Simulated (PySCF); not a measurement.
Gas-phase reaction: WOCl₄ + 2 O = WO₃ + 4 Cl

Computed with PySCF and rigid-rotor harmonic-oscillator thermochemistry at 1 bar. † marks an energy on the PBE0/def2-TZVP geometry and frequencies; other levels use their own. MP2 freezes the core. Open shells (unrestricted): O (multiplicity 3), Cl (multiplicity 2); the rest are closed-shell singlets. Spin-orbit splitting is ignored; it lowers the true energy and changes the entropy of O, Cl. B3LYP is the form with VWN-RPA correlation. W: scalar-relativistic def2 core potential, no spin-orbit coupling. MP2 isn't extrapolated to the basis-set limit.

| level | ΔH°(298 K), kJ |
|---|---|
| B3LYP/def2-TZVP† | 243 |
| HF/def2-TZVP† | (withheld) |
| M06-2X/def2-TZVP† | 310 |
| MP2/def2-SVP† | (withheld) |
| MP2/def2-TZVPP† | 260 |
| PBE/def2-SVP | (withheld) |
| LDA/def2-TZVP† | 298 |
| ωB97X-V/def2-TZVP† | (withheld) |

Question: Some entries are withheld; supply them.

Answer: 
- HF/def2-TZVP†, ΔH°(298 K), kJ: 444
- MP2/def2-SVP†, ΔH°(298 K), kJ: 202
- PBE/def2-SVP, ΔH°(298 K), kJ: 243
- ωB97X-V/def2-TZVP†, ΔH°(298 K), kJ: 304
